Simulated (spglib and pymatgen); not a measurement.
## Dy$_{2}$CuTe$_{2}$(SO$_{7}$)$_{2}$: a form to analyse

Input:

```xyz
21
Lattice="5.2064 0.0000 0.0000 0.6627 7.9462 0.0000 2.2298 3.6794 7.0048" Properties=species:S:1:pos:R:3 pbc="T T T"
Dy     7.5249     9.5608     6.8801
Dy     0.5740     2.0647     0.1247
Cu     1.1149     1.8397     3.5024
Te     4.4961     8.1973     4.5853
Te     3.6027     3.4283     2.4194
S      2.3841     6.8604     1.7603
S      5.7148     4.7652     5.2445
O      1.6791     5.5452     1.6874
O      6.4198     6.0804     5.3173
O      2.2052     7.5281     3.0527
O      5.8937     4.0974     3.9521
O      3.8355     6.6598     1.5039
O      4.2634     4.9658     5.5008
O      1.7334     7.6630     0.6500
O      6.3655     3.9625     6.3547
O      3.6605     7.7292     6.2370
O      4.4384     3.8964     0.7677
O      6.0049     9.1958     5.2186
O      2.0940     2.4297     1.7862
O      3.3884     9.7966     4.6119
O      4.7105     1.8290     2.3928
```

Q: Determine the space group and list the independent atoms.

A: Triclinic, point group -1, Pearson symbol aP21; the primitive cell holds 21 atoms. Sites, in one of the equivalent choices of origin:

Space group P-1 (No. 2); a = 5.206 Å, b = 7.974 Å, c = 8.221 Å, α = 62.06°, β = 74.26°, γ = 85.23°

```
atom  site  symmetry       x       y       z
----  ----  --------  ------  ------  ------
Dy      2i         1  0.0706  0.2516  0.0178
Cu      1b        -1  0.0000  0.0000  0.5000
Te      2i         1  0.5095  0.2715  0.3454
S       2i         1  0.2552  0.7470  0.2513
O       2i         1  0.1447  0.5863  0.2409
O       2i         1  0.1420  0.7456  0.4358
O       2i         1  0.4493  0.2613  0.7853
O       2i         1  0.1759  0.9214  0.0928
O       2i         1  0.7496  0.4396  0.1096
O       2i         1  0.2691  0.1877  0.2550
O       2i         1  0.7493  0.0720  0.3416
```

Structure: Materials Project mp-1190393, relaxed with DFT. By spglib and pymatgen, symprec 0.01 Å.
